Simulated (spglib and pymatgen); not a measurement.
A powder of Ce3(Al3Os)4 is hexagonal.

Simulated powder pattern, Cu Kα, λ = 1.54184 Å (kinematic, ideal powder, no thermal factors, no anomalous dispersion; the 18 strongest lines at most, above 1 %, up to 2θ = 90°):

| 2θ (°) | I/Imax (%) |
|---|---|
| 14.83 | 9.3 |
| 18.66 | 12 |
| 23.18 | 40 |
| 25.02 | 16 |
| 29.92 | 100 |
| 36.28 | 10 |
| 36.37 | 10 |
| 36.77 | 20 |
| 37.84 | 23 |
| 40.72 | 55 |
| 44.84 | 22 |
| 45.15 | 19 |
| 51.35 | 21 |
| 56.80 | 29 |
| 62.17 | 9.4 |
| 63.50 | 16 |
| 67.52 | 20 |
| 77.01 | 9.7 |

What lattice and cell parameters give these lines?

Centring P, a = b = 8.862 Å, c = 9.510 Å, α = β = 90.00°, γ = 120.00°. Lines: 14.83° (1 0 -1 1), 18.66° (0002), 23.18° (2 0 -2 0), 25.02° (2 0 -2 1), 29.92° (2 0 -2 2), 36.28° (2 1 -3 2), 36.37° (3 0 -3 1), 36.77° (2 0 -2 3), 37.84° (0004), 40.72° (2 2 -4 0), 44.84° (2 0 -2 4), 45.15° (2 2 -4 2), 51.35° (4 0 -4 2), 56.80° (2 2 -4 4), 62.17° (4 0 -4 4), 63.50° (2 0 -2 6), 67.52° (4 2 -6 2), 77.01° (4 2 -6 4). The structure behind the pattern has space group P6₃/mmc (No. 194); the lines alone need not fix it.

Structure: Materials Project mp-1213926, relaxed with DFT. Analysis: spglib and pymatgen, 0.01 Å.
